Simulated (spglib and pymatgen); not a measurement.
Space group P6₃mc (No. 186); a = 7.422 Å, b = 7.422 Å, c = 12.497 Å, α = 90.00°, β = 90.00°, γ = 120.00°

```tsv
atom	site	symmetry	x	y	z
Rb	2b	3m.	0.6667	0.3333	0.3783
Rb	2b	3m.	0.3333	0.6667	0.4967
Te	2a	3m.	0.0000	0.0000	0.4312
W	6c	.m.	0.1688	0.3377	0.1703
O	6c	.m.	0.1940	0.3880	0.3110
O	6c	.m.	0.1313	0.2626	0.0039
O	6c	.m.	0.0884	0.5442	0.1328
O	6c	.m.	0.2480	0.1240	0.1804
```

Question: How many optical modes are there at Γ, of which symmetry, and which show in IR and Raman spectra?

Answer: Point group 6mm, 36 atoms in the primitive cell, 108 modes. Γ = 13A1 + 5A2 + 13B1 + 5B2 + 18E1 + 18E2. Acoustic: A1 + E1. IR active: 12A1 + 17E1. Raman active: 12A1 + 17E1 + 18E2. Silent: 5A2 + 13B1 + 5B2. (Labels as in phonopy's character tables, standard setting.)

Question: State what symmetry allows for the dielectric, piezoelectric and elastic tensors.

Answer: 
```
Property                                                                                Value
------------------------  -------------------------------------------------------------------
Point group                                                                               6mm
Centre of inversion                                                                        no
Chiral (Sohncke) group                                                                     no
Spontaneous polarisation                                                allowed, components z
Dielectric tensor                                       2 independent; non-zero ε11, ε22, ε33
Piezoelectric tensor                          3 independent; non-zero d15, d24, d31, d32, d33
Elastic tensor            5 independent; non-zero C11, C12, C13, C22, C23, C33, C44, C55, C66
```

(Cartesian frame: a along x, b in the xy plane; Voigt indices.)

Structure: Materials Project mp-567014, relaxed with DFT. Analysis: spglib and pymatgen, 0.01 Å.
